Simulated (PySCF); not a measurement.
Gas-phase reaction: HfCl2(OH)2 + ClO = HfCl3OH + HO2

Energies from PySCF, thermal terms from the rigid-rotor harmonic-oscillator model, ideal gas at 1 bar. † marks an energy on the PBE0/def2-TZVP geometry and frequencies; other levels use their own. Open shells (unrestricted): ClO (multiplicity 2), HO2 (multiplicity 2); the rest are closed-shell singlets. Spin-orbit splitting is ignored; it lowers the true energy and changes the entropy of ClO. Hf: scalar-relativistic def2 core potential, no spin-orbit coupling. HfCl2(OH)2, HfCl3OH: computed as isolated molecules; such fragments, hydroxides, amides, oligomers or adducts are transient or little studied in the gas.

BLYP/def2-TZVP† gives ΔH°(298 K) = 37 kJ.

Q: What do LDA/def2-TZVP†, r2SCAN/def2-TZVP†, PBE0/def2-TZVP give?

A: LDA/def2-TZVP†: 35 kJ; r2SCAN/def2-TZVP†: 28 kJ; PBE0/def2-TZVP: 23 kJ. For scale, ΔH°(298 K) is 37 kJ at this level, 29 kJ at ωB97M-V/def2-TZVP†, and runs from -8 to 37 kJ over the 12 levels computed.
